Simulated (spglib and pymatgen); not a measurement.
**Y2S3 structure problem**

```cif
data_S12Y8
_chemical_formula_sum 'Y8 S12'
_space_group_name_H-M_alt 'Pnma'
_space_group_IT_number 62
_space_group_name_Hall '-P 2ac 2n'
_cell_length_a 10.63199
_cell_length_b 3.86935
_cell_length_c 10.50629
_cell_angle_alpha 90.000
_cell_angle_beta 90.000
_cell_angle_gamma 90.000
loop_
_atom_site_label
_atom_site_type_symbol
_atom_site_symmetry_multiplicity
_atom_site_Wyckoff_symbol
_atom_site_fract_x
_atom_site_fract_y
_atom_site_fract_z
_atom_site_occupancy
Y1 Y 4 c 0.49036 0.25000 0.18718 1
Y2 Y 4 c 0.19184 0.75000 0.00459 1
S1 S 4 c 0.04629 0.25000 0.87315 1
S2 S 4 c 0.11877 0.75000 0.44486 1
S3 S 4 c 0.22734 0.25000 0.19522 1
```

### Question
Treat the ions as point charges Y +3, S -2: what are the Madelung potentials and the lattice sum per formula unit?

### Answer
Ewald energy -130.38 eV per Y2S3 (-12580 kJ/mol). Potentials: Y (4c at 0.490, 0.250, 0.187) -25.62 V, Y (4c at 0.192, 0.750, 0.005) -25.67 V, S (4c at 0.046, 0.250, 0.873) 18.14 V, S (4c at 0.119, 0.750, 0.445) 18.55 V, S (4c at 0.227, 0.250, 0.195) 16.76 V (zero of potential: the cell average). This is the point-charge term alone, without repulsion, polarisation or covalency.

Coordinates from mp-1188645 of the Materials Project (computed, not measured). By spglib and pymatgen, symprec 0.01 Å.
